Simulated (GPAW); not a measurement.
# How 11 slabs and layers screen a field along the normal

A field along the normal induces a dipole p = αE. Dividing α by ε0 and the area gives a length. How does it compare with the thickness of the slab?

How it was computed: GPAW 26.7.0, plane waves, PAW setups, PBE, a dipole layer in the vacuum; atoms fixed at places relaxed without an applied field with GPAW; α from a line through fields up to ±0.2 V/Å.

Results:

```
                  slab  outer nuclei apart (Å)  α/(ε0 A) (Å)  difference (Å)  gap on the mesh
puckered GeS monolayer                    2.56          4.85           +2.29              yes
    1T-MnBrI monolayer                    3.15          4.93           +1.78              yes
    1T-HgBrI monolayer                    3.32          5.12           +1.80              yes
   1T-TaSeTe monolayer                    3.48          5.88           +2.40               no
    1T-SbTeI monolayer                    3.71          6.04           +2.34              yes
               Al(100)                    6.19          9.51           +3.33               no
            Si/Au(110)                    7.39         10.01           +2.62               no
     TiGe2N4 monolayer                    7.41          8.42           +1.01              yes
            Mg/Ag(111)                    9.59         13.15           +3.57               no
    CrGe2As4 monolayer                   10.10         12.34           +2.24               no
               Mo(100)                   10.92         15.25           +4.33               no
```

What this shows: The polarisable thickness runs from 4.85 to 15.25 Å. In the 6 slabs without a gap it exceeds the distance between the outer nuclei by 2.24 to 4.33 Å; for a full screen half of that is the mean height of the two image planes over the outer atoms. In the 5 gapped layers the excess is +1.01 to +2.34 Å. A dielectric of thickness t gives t(1 − 1/ε). By hand for Mo(100): a field of 0.1 V/Å induces ε0 × 0.1 V/Å × 15.25 Å = 8.43×10⁻³ e Å per Å² of area, and a potential step of 1.52 V.

**Limits.** This is the electronic response alone; ions that move would add to it in polar layers. A slab counts as gapped where its nearest levels on the mesh lie over 0.4 eV apart, which misjudges narrow gaps and semimetals. Only 1 of the runs were spin-polarised; the others may miss a magnetic state. Spin-polarised runs started from parallel moments; another order may lie lower. Layers with unlike faces were relaxed with their cell in a fully periodic cell without the dipole layer, so their atoms felt a small spurious field. A layer with an odd electron count is metallic without spin polarisation whatever its true state.

Wall times in the study that this comes from, which may hold more runs than are used here (GPAW), on shared hosts:

| run | level | formula | atoms | k-mesh | cutoff | hardware | runs | wall time |
| --- | --- | --- | --- | --- | --- | --- | --- | --- |
| relaxation | PBE | GeS; Al; Mo | 4 to 8 | 6×8 to 11×11 | 400 eV to 600 eV | 1 thread of Arm Neoverse V2 | 3 | 61 s to 36 min each |
| whole script | PBE | GeS; Al; Mo | 4 to 8 | 6×8 to 11×11 | 400 eV | 1 thread of Arm Neoverse V2 | 24 | 11 s to 16 min each |
| relaxation | PBE, spin-polarised | MnIBr | 3 | 9×9 | 600 eV | 1 thread of Intel Xeon 6975P-C (Granite Rapids) | 1 | 8 min |
| whole script | PBE, spin-polarised | MnIBr | 3 | 9×9 | 400 eV | 1 thread of Intel Xeon 6975P-C (Granite Rapids) | 8 | 28 to 97 s each |
| relaxation | PBE | HgIBr | 3 | 9×9 | 600 eV | 1 thread of AMD EPYC 9B45 (Zen 5) | 1 | 4.5 min |
| whole script | PBE | HgIBr | 3 | 9×9 | 400 eV | 1 thread of AMD EPYC 9B45 (Zen 5) | 8 | 11 to 37 s each |
| relaxation | PBE | various | 3 to 7 | 9×9 to 12×12 | 400 eV to 600 eV | 1 thread of Arm Neoverse V1 | 4 | 7.7 to 36 min each |
| whole script | PBE | various | 3 to 7 | 9×9 to 12×12 | 400 eV to 500 eV | 1 thread of Arm Neoverse V1 | 32 | 24 s to 6.6 min each |
| relaxation | PBE | MgAg4 | 5 | 12×12 | 400 eV | 1 thread of Intel Xeon Platinum 8259CL at 2.50GHz (Skylake/Cascade Lake) | 1 | 9.1 min |
| whole script | PBE | MgAg4 | 5 | 12×12 | 400 eV | 1 thread of Intel Xeon Platinum 8259CL at 2.50GHz (Skylake/Cascade Lake) | 8 | 96 s to 5.9 min each |
| relaxation | PBE | CrGe2As4 | 7 | 9×9 | 600 eV | 1 thread of Intel Xeon Platinum 8488C (Sapphire Rapids) | 1 | 27 min |
| whole script | PBE | CrGe2As4 | 7 | 9×9 | 400 eV | 1 thread of Intel Xeon Platinum 8488C (Sapphire Rapids) | 8 | 49 s to 3.5 min each |

[Logs are printed without paths, hosts, clocks, repeated set-up lines and the standing remarks that a program may print on its own settings, such as how far it seeks lower states.]
